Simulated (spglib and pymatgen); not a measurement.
Space group P-62m (No. 189); a = b = 4.9891 Å, c = 2.8733 Å, α = β = 90.00°, γ = 120.00°

```tsv
atom	site	symmetry	x	y	z
Ti	2d	-6..	0.3333	0.6667	0.5000
Ti	1a	-62m	0.0000	0.0000	0.0000
O	3f	m2m	0.0000	0.3944	0.0000
```

All Ti atoms are moved by 0.15 Å along [111], the rest is kept.

Task: What space group results, and how do the sites split?

Result: Monoclinic, point group m (order 2, from 12), Pearson symbol mS12. (No energy is implied.) Sites in one of the equivalent settings:

Space group Cm (No. 8); a = 4.989 Å, b = 8.641 Å, c = 2.873 Å, α = β = γ = 90.00°

```json
[
 {"atom": "Ti", "site": "4b", "symmetry": "1", "x": "0.5261", "y": "0.1667", "z": "0.5261"},
 {"atom": "Ti", "site": "2a", "symmetry": "m", "x": "0.0261", "y": "0.0000", "z": "0.0261"},
 {"atom": "O", "site": "2a", "symmetry": "m", "x": "0.6056", "y": "0.0000", "z": "0.0000"},
 {"atom": "O", "site": "4b", "symmetry": "1", "x": "0.1972", "y": "0.1972", "z": "0.0000"}
]
```

Coordinates from mp-1071163 of the Materials Project (computed, not measured). Analysis: spglib and pymatgen, 0.01 Å.
